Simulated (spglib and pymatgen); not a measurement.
Total pair distribution g(r) of the ideal crystal, all pairs weighted alike, broadened by a Gaussian of σ = 0.08 Å:

(r (Å), g(r)): (2.4, 0.00); (2.5, 0.03); (2.6, 0.80); (2.7, 4.84); (2.8, 6.19); (2.9, 1.66); (3.0, 0.29); (3.1, 1.89); (3.2, 3.81); (3.3, 1.61); (3.4, 0.14); (3.5, 0.00); (3.6, 0.00); (3.7, 0.00); (3.8, 0.00); (3.9, 0.00); (4.0, 0.00); (4.1, 0.00); (4.2, 0.00); (4.3, 0.08); (4.4, 1.21); (4.5, 3.68); (4.6, 2.34); (4.7, 0.31); (4.8, 0.01); (4.9, 0.00); (5.0, 0.00); (5.1, 0.23); (5.2, 2.44); (5.3, 5.56); (5.4, 3.01); (5.5, 1.77); (5.6, 1.26); (5.7, 0.22); (5.8, 0.01); (5.9, 0.00); (6.0, 0.00)

Task: Pick the candidate that matches the pair distribution.
(A) WSe2, P6₃/mmc (No. 194), a = b = 3.3199 Å, c = 13.7372 Å, α = β = 90.00°, γ = 120.00°
(B) Te2W, P6₃/mmc (No. 194), a = b = 3.5616 Å, c = 14.8472 Å, α = β = 90.00°, γ = 120.00°
(C) TaW3, Fm-3m (No. 225), a = b = c = 6.3978 Å, α = β = γ = 90.00°
(D) WS2, R3m, hexagonal axes (No. 160), a = b = 3.1849 Å, c = 19.4694 Å, α = β = 90.00°, γ = 120.00°

Result: C, TaW3, Fm-3m (No. 225), a = b = c = 6.3978 Å, α = β = γ = 90.00°

Other candidates: WSe2, DFT-relaxed, Materials Project mp-1821; WS2, DFT-relaxed, Materials Project mp-9813; Te2W, DFT-relaxed, Materials Project mp-1019322.

Coordinates from mp-979289 of the Materials Project (computed, not measured). (spglib and pymatgen; tolerance 0.01 Å.)
